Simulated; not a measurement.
# How far to go with shifted k-point meshes: BaTe2 (I4, 6 atoms in the cell)

```xyz
6
Lattice="-3.6220 3.6220 4.5280 3.6220 -3.6220 4.5280 3.6220 3.6220 -4.5280" Properties=species:S:1:pos:R:3 pbc="T T T"
Ba     0.0000     0.0000     6.8420
Ba     0.0000     0.0000     2.2640
Te     2.6364    -0.9856     4.5280
Te     0.9856     4.6076     0.0000
Te     0.9856     2.6364     4.5280
Te     2.6364     0.9856     0.0000
```

Method of the run: PBEsol, default PAW files made with PBE (plane waves).

Base settings: basis.ecutwfc = 420 eV; kpoints.mp_grid.grid = 4 4 4; hamiltonian.xc = pbesol; hamiltonian.pseudopotentials = {kind: paw} (the program's default PAW files); scf.occupations.method = fermi_dirac; scf.occupations.width = 0.02 eV.

In this ladder: kpoints.mp_grid.shift = 0.5 0.5 0.5.

Shifted meshes do not hold Γ, so a gap read on them misses any band edge there.

Only quantities that move along the ladder and can be compared are tabulated.

The count of work is k-points × plane waves × bands × iterations; it is no time. Core times come from one kind of shared machine, to one figure; runs under 30 s give none.

The starting cell comes from a database of computed structures (which also holds hypothetical and non-ambient phases and stackings), without a prior relaxation at this level. Its lattice was rescaled by up to half a per cent. One atom was moved a little off its site on purpose. Spin-orbit coupling is off. The program's pressure includes its estimate of the finite-basis (Pulay) stress.

Steps (kpoints.mp_grid.grid): 1 1 1; 2 2 2; 3 3 3; 4 4 4; 5 5 5; 6 6 6; 7 7 7; 8 8 8; 9 9 9; 10 10 10; 11 11 11; 13 13 13; 14 14 14.

**Question.** What is the coarsest kpoints.mp_grid.grid that holds the pressure within 0.1 GPa of the last step, with all finer ones?

**Answer.** 2 2 2, at 0.0080 of the last step's count of work; the step before is off by 0.15 GPa.

**Question.** What is the coarsest kpoints.mp_grid.grid that holds the forces within 0.005 eV/Å of the last step, with all finer ones?

**Answer.** 3 3 3, at 0.016 of the last step's count of work; the step before is off by 0.073 eV/Å.

| kpoints.mp_grid.grid | free energy less the last step's (meV/atom) | pressure (GPa) | largest difference of a force vector from the last step's (eV/Å) | gap on the mesh (eV) | count of work / last | core time / last (rough) |
|---|---|---|---|---|---|---|
| 1 1 1 | -128.19 | -1.82 | 1.561 | 1.683 | 0.0027 | – |
| 2 2 2 | 2.97 | -1.66 | 0.073 | 0.870 | 0.0080 | – |
| 3 3 3 | -0.96 | -1.67 | 0.003 | 0.693 | 0.016 | – |
| 4 4 4 | 0.13 | -1.66 | 0.000 | 0.561 | 0.032 | – |
| 5 5 5 | 0.02 | -1.66 | 0.000 | 0.499 | 0.056 | – |
| 6 6 6 | 0.00 | -1.66 | 0.000 | 0.486 | 0.093 | 0.09 |
| 7 7 7 | 0.00 | -1.66 | 0.000 | 0.453 | 0.14 | 0.1 |
| 8 8 8 | 0.00 | -1.66 | 0.000 | 0.446 | 0.20 | 0.2 |
| 9 9 9 | 0.00 | -1.66 | 0.000 | 0.428 | 0.28 | 0.3 |
| 10 10 10 | 0.00 | -1.66 | 0.000 | 0.434 | 0.38 | 0.4 |
| 11 11 11 | 0.00 | -1.66 | 0.000 | 0.417 | 0.50 | 0.5 |
| 13 13 13 | 0.00 | -1.66 | 0.000 | 0.411 | 0.80 | 0.8 |
| 14 14 14 | 0.00 | -1.66 | 0.000 | 0.419 | 1.0 | 1 |

The gap on the mesh jumps up and down from mesh to mesh; it is no smooth measure of convergence.

Keys are those of the program.
